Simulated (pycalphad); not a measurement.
Phase fractions of Mg-1.59Li-19.54Al (at.%)

CALPHAD calculation (pycalphad, COST 507 light-alloy database (1999)), 1 atm. The database dates from 1999; later assessments differ in places, in temperatures and in the compounds included. Phase fractions are per mole of atoms. Kinetics are ignored, which matters at the lower temperatures.

```
T (K)  LIQUID  HCP_A3  ALMG_GAMMA   ALLI
-----  ------  ------  ----------  -----
810     1.000       -           -      -
770     0.759   0.241           -      -
730     0.536   0.464           -      -
690     0.077   0.720       0.202      -
650         -   0.708       0.292      -
610         -   0.670       0.330      -
570         -   0.635       0.362  0.002
530         -   0.602       0.382  0.015
490         -   0.581       0.396  0.023
450         -   0.566       0.406  0.028
410         -   0.555       0.415  0.030
370         -   0.547       0.421  0.032
```

Database names, with the compositions (at.%) that they take in these runs: ALMG_GAMMA: Mg 59 Al 41; ALLI: Al 51 Li 49 Mg 0. HCP_A3 is hcp.
